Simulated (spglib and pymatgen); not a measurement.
An unreduced description of a crystal follows.

```
CELL_PARAMETERS angstrom
     -4.25747     5.17932     3.88957
     -5.08119    -3.18159    -1.32522
      7.98730    -2.99157     5.00310
ATOMIC_POSITIONS crystal
  Br 0.76453 0.99405 0.90980
  Br 0.10348 0.66353 0.07927
  Br 0.27295 0.50248 0.41822
  Br 0.59505 0.66353 0.07927
  Br 0.76453 0.50248 0.41822
  Br 0.10348 0.17195 0.58770
  Rb 0.60067 0.16634 0.58208
  Rb 0.26733 0.99967 0.91541
  Sc 0.93400 0.58300 0.24875
  Sc 0.93400 0.08300 0.24875
```

Determine the space group and list the independent atoms.

Hexagonal, point group 6/mmm, Pearson symbol hP10; the primitive cell holds 10 atoms. Sites, in one of the equivalent choices of origin:

Space group P6₃/mmc (No. 194); a = b = 7.7511 Å, c = 6.1398 Å, α = β = 90.00°, γ = 120.00°

```
atom  site  symmetry       x       y       z
----  ----  --------  ------  ------  ------
Rb      2d      -6m2  0.6667  0.3333  0.2500
Sc      2a      -3m.  0.0000  0.0000  0.0000
Br      6h       mm2  0.1695  0.3389  0.2500
```

Structure: Materials Project mp-1206561, relaxed with DFT. Analysis: spglib and pymatgen, 0.01 Å.
